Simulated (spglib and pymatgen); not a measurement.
```
CELL_PARAMETERS angstrom
      5.57485    -2.24312     0.00000
      5.57485     2.24312     0.00000
     -1.64684     0.00000     4.37770
ATOMIC_POSITIONS crystal
  Ce 0.13274 0.13274 0.35798
  Ce 0.86726 0.86726 0.64202
  Al 0.41529 0.41529 0.17252
  Al 0.58471 0.58471 0.82748
  Co 0.81765 0.81765 0.14442
  Co 0.18235 0.18235 0.85558
```

Problem. Give the reciprocal lattice vectors (with 2π) and the volume of the Brillouin zone.

Solution. rows in 1/Å:
```
 0.5635  -1.4005   0.2120
 0.5635   1.4005   0.2120
 0.0000   0.0000   1.4353
```

Zone volume 2.266 Å⁻³.

Problem. How many irreducible k-points remain of a Γ-centred 6×6×6 mesh, with time reversal?

Solution. 68 of 216.

Structure: Materials Project mp-571542, relaxed with DFT. Worked out with spglib and pymatgen to 0.01 Å.
